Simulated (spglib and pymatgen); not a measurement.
Space group I4/mmm (No. 139); a = 8.7457 Å, b = 8.7457 Å, c = 5.0916 Å, α = 90.00°, β = 90.00°, γ = 90.00°

| atom | site | symmetry | x | y | z |
|---|---|---|---|---|---|
| Tm | 2a | 4/mmm | 0.0000 | 0.0000 | 0.0000 |
| Zn | 8f | ..2/m | 0.2500 | 0.2500 | 0.2500 |
| Zn | 8i | m2m. | 0.0000 | 0.3532 | 0.0000 |
| Zn | 8j | m2m. | 0.0000 | 0.2154 | 0.5000 |

In the conventional cell, repeated periodically, the Zn atom at (0.0000, 0.3532, 0.0000) of the first cell is removed; no atom relaxes.

Which space group has the crystal after this change?

Orthorhombic, point group mm2 (order 4, from 16), Pearson symbol oP25. (No energy is implied.) Sites in one of the equivalent settings:

Space group Pmm2 (No. 25); a = 5.0916 Å, b = c = 8.7457 Å, α = β = γ = 90.00°

```csv
atom,site,symmetry,x,y,z
Tm,1a,mm2,0.0000,0.0000,0.0000
Zn,4i,1,0.7500,0.7500,0.7500
Zn,2h,m..,0.5000,0.1468,0.5000
Zn,1a,mm2,0.0000,0.0000,0.6468
Zn,2g,m..,0.0000,0.2846,0.5000
Zn,1c,mm2,0.5000,0.0000,0.7846
Zn,1c,mm2,0.5000,0.0000,0.2154
Tm,1d,mm2,0.5000,0.5000,0.5000
Zn,4i,1,0.2500,0.2500,0.2500
Zn,2g,m..,0.0000,0.3532,0.0000
Zn,1d,mm2,0.5000,0.5000,0.8532
Zn,1d,mm2,0.5000,0.5000,0.1468
Zn,2h,m..,0.5000,0.2154,0.0000
Zn,1b,mm2,0.0000,0.5000,0.2846
Zn,1b,mm2,0.0000,0.5000,0.7154
```

Coordinates from mp-1103916 of the Materials Project (computed, not measured). Analysis: spglib and pymatgen, 0.01 Å.
